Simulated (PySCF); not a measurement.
Gas-phase reaction: H3SiGeH3 = GeH2 + 2 H + SiH2

Method: PySCF energies plus ideal-gas RRHO corrections (1 bar). † marks an energy on the PBE0/def2-TZVP geometry and frequencies. CCSD(T) freezes the core. Open shells (unrestricted): H (multiplicity 2); the rest are closed-shell singlets. B3LYP is the form with VWN-RPA correlation. Ge: all electrons, no relativistic terms. GeH2: computed as isolated molecules; such fragments, hydroxides, amides, oligomers or adducts are transient or little studied in the gas. CCSD(T) isn't extrapolated to the basis-set limit; its ΔH°(298 K) is 811.2 kJ in def2-SVP and 845.5 kJ in def2-TZVPP. The harmonic model lacks anharmonicity and excited electronic states, which grow with temperature; levels with a mode under 35 cm⁻¹ are left out. Internal rotation in H3SiGeH3 is treated as a harmonic vibration of one conformer, which makes the entropy rough.

ΔH° and ΔS° at 298 K: B3LYP/def2-TZVP† 822 kJ, 365 J/K; CCSD(T)/def2-SVP† 811 kJ, 365 J/K; CCSD(T)/def2-TZVPP† 845 kJ, 365 J/K.

Problem. With the heat capacities included, give log10 K (1 bar) at 500, 800, 1600, 1800, 2500 K from B3LYP/def2-TZVP†, CCSD(T)/def2-SVP†, CCSD(T)/def2-TZVPP†.

Solution. 
```tsv
T (K)	B3LYP/def2-TZVP†	CCSD(T)/def2-SVP†	CCSD(T)/def2-TZVPP†
500	-66.7	-65.6	-69.2
800	-34.3	-33.6	-35.9
1600	-7.4	-7.1	-8.2
1800	-4.5	-4.2	-5.2
2500	2.1	2.3	1.6
```
